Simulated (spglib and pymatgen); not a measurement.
## Pm2Mg in I4/mmm

Space group I4/mmm (No. 139); a = b = 3.831 Å, c = 12.703 Å, α = β = γ = 90.00°

| atom | site | symmetry | x | y | z |
|---|---|---|---|---|---|
| Pm | 4e | 4mm | 0.0000 | 0.0000 | 0.1552 |
| Mg | 2b | 4/mmm | 0.0000 | 0.0000 | 0.5000 |

### Question
Do the factor-group analysis of the Γ-point phonons.

### Answer
Point group 4/mmm, 3 atoms in the primitive cell, 9 modes. Γ = A1g + Eg + 2A2u + 2Eu. Acoustic: A2u + Eu. IR active: A2u + Eu. Raman active: A1g + Eg. Silent: none. (Labels as in phonopy's character tables, standard setting.)

### Question
State what symmetry allows for the dielectric, piezoelectric and elastic tensors.

### Answer
Point group: 4/mmm
Centre of inversion: yes
Chiral (Sohncke) group: no
Spontaneous polarisation: forbidden
Dielectric tensor: 2 independent; non-zero ε11, ε22, ε33
Piezoelectric tensor: all zero
Elastic tensor: 6 independent; non-zero C11, C12, C13, C22, C23, C33, C44, C55, C66

(Cartesian frame: a along x, b in the xy plane; Voigt indices.)

Structure: Materials Project mp-977264, relaxed with DFT. Worked out with spglib and pymatgen to 0.01 Å.
